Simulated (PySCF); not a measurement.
Gas-phase reaction: C6H6 + 5 H2 = 2 C3H8

Method: PySCF energies (xtb for GFN2) plus ideal-gas RRHO corrections (1 bar). Table values come from the NASA 1993 polynomials. † marks an energy on the PBE0/def2-TZVP geometry and frequencies; other levels use their own. CCSD(T) freezes the core. All species are closed-shell singlets. B3LYP is the form with VWN-RPA correlation. CCSD(T) isn't extrapolated to the basis-set limit. The harmonic model lacks anharmonicity and excited electronic states, which grow with temperature; levels with a mode under 35 cm⁻¹ are left out. Internal rotation in C3H8 is treated as a harmonic vibration of one conformer, which makes the entropy rough.

```csv
level,"ΔH°(298 K), kJ",minus table,"ΔG°(1800 K), kJ"
table,-292.2,-,477.0
B3LYP/def2-TZVP†,-272.9,19.3,498.1
CCSD(T)/def2-SVP†,-326.9,-34.7,444.0
GFN2-xTB,-405.9,-113.7,381.9
HF/def2-TZVP†,-325.7,-33.5,445.2
M06-2X/def2-TZVP†,-292.1,0.1,478.9
PBE/def2-SVP,-316.6,-24.4,453.2
PBE/def2-TZVP†,-284.3,7.9,486.6
r2SCAN/def2-TZVP†,-288.3,3.9,482.6
ωB97M-V/def2-TZVP†,-307.3,-15.1,463.7
ωB97X-V/def2-TZVP†,-332.4,-40.2,438.6
```
